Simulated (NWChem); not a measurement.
```tsv
	SMILES	formula	geometry optimised at
A	C[N](C)[InH2]	C2H8InN	PBE0/def2-SVP
B	Cl[Si](F)(C=C)F	C2H3ClF2Si	PBE-D3(BJ)/def2-SVP
C	[NH2][Sn]([NH2])([F])[Cl]	SnN2H4ClF	PBE0/def2-SVP
D	O=C=[N][SnH3]	CH3NOSn	PBE-D3(BJ)/def2-SVP
```

Question: Rank by dipole moment, lowest first, as NWChem gives it at LDA (Slater exchange, PW92)/def2-SVP; def2 core potentials past Kr. Flexible species stand in one conformer each, which need not be the lowest.

Answer: A (0.68 D), C (2.12 D), B (2.48 D), D (3.69 D)
